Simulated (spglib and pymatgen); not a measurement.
This cell was written in a non-standard basis with a shifted origin.

```xyz
14
Lattice="-3.0080 5.2101 7.8132 3.0080 5.2101 -7.8132 -6.0161 0.0000 7.8132" Properties=species:S:1:pos:R:3 pbc="T T T"
Ho    -2.3841     8.2442     3.3128
K     -2.3841     4.7709     1.7299
K      0.6239     6.5076    -2.9176
O     -3.8228     3.9403     4.6407
O     -5.3921     6.5076     7.5004
O     -3.9535     9.1503     4.6407
O     -5.3922     9.9810     6.9384
O     -5.3922     4.8463     9.7982
O     -0.9455     2.1281     1.9850
O     -0.8148     7.3382     1.9850
O     -2.3841     6.4321     4.6407
Rb    -5.3922     3.0342     7.2194
V     -2.3841     4.7709     5.2511
V     -5.3921     6.5076     9.1877
```

Reduce this cell to its standard setting and name the space group.

Trigonal, point group -3m, Pearson symbol hP14; the primitive cell holds 14 atoms. Sites, in one of the equivalent choices of origin:

Space group P-3m1 (No. 164); a = 6.016 Å, b = 6.016 Å, c = 7.813 Å, α = 90.00°, β = 90.00°, γ = 120.00°

| atom | site | symmetry | x | y | z |
|---|---|---|---|---|---|
| K | 2d | 3m. | 0.6667 | 0.3333 | 0.2974 |
| Rb | 1a | -3m. | 0.0000 | 0.0000 | 0.0000 |
| Ho | 1b | -3m. | 0.0000 | 0.0000 | 0.5000 |
| V | 2d | 3m. | 0.3333 | 0.6667 | 0.2519 |
| O | 2d | 3m. | 0.3333 | 0.6667 | 0.0360 |
| O | 6i | .m. | 0.1739 | 0.3478 | 0.3300 |

The structure is the DFT-relaxed one (GGA, GGA+U or r2SCAN) of Materials Project entry mp-1211709. Worked out with spglib and pymatgen to 0.01 Å.
